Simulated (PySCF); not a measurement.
Gas-phase reaction: SnI4 + Cl2 = SnI2 + 2 ICl

Method: PySCF energies (xtb for GFN2) plus ideal-gas RRHO corrections (1 bar). † marks an energy on the PBE0/def2-TZVP geometry and frequencies; other levels use their own. MP2 freezes the core. All species are closed-shell singlets. B3LYP is the form with VWN-RPA correlation. I, Sn: scalar-relativistic def2 core potential, no spin-orbit coupling. MP2 isn't extrapolated to the basis-set limit; its ΔH°(298 K) is 197.3 kJ in def2-SVP and 182.4 kJ in def2-TZVPP. The harmonic model lacks anharmonicity and excited electronic states, which grow with temperature; levels with a mode under 35 cm⁻¹ are left out. Soft modes under 120 cm⁻¹ make the harmonic entropy rough for SnI4, SnI2.

ΔH° and ΔS° at 298 K: B3LYP/def2-TZVP† 101 kJ, 169 J/K; GFN2-xTB 18 kJ, 161 J/K; HF/def2-TZVP† 140 kJ, 169 J/K; MP2/def2-SVP† 197 kJ, 169 J/K.

Problem. With the heat capacities included, give log10 K (1 bar) at 600, 1200, 1400, 1800, 2000 K from B3LYP/def2-TZVP†, GFN2-xTB, HF/def2-TZVP†, MP2/def2-SVP†.

Solution. 
```
T (K)  B3LYP/def2-TZVP†  GFN2-xTB  HF/def2-TZVP†  MP2/def2-SVP†
-----  ----------------  --------  -------------  -------------
600                -0.1       6.7           -3.5           -8.5
1200                4.0       7.2            2.3           -0.2
1400                4.6       7.2            3.1            1.0
1800                5.3       7.3            4.1            2.5
2000                5.5       7.2            4.5            3.0
```
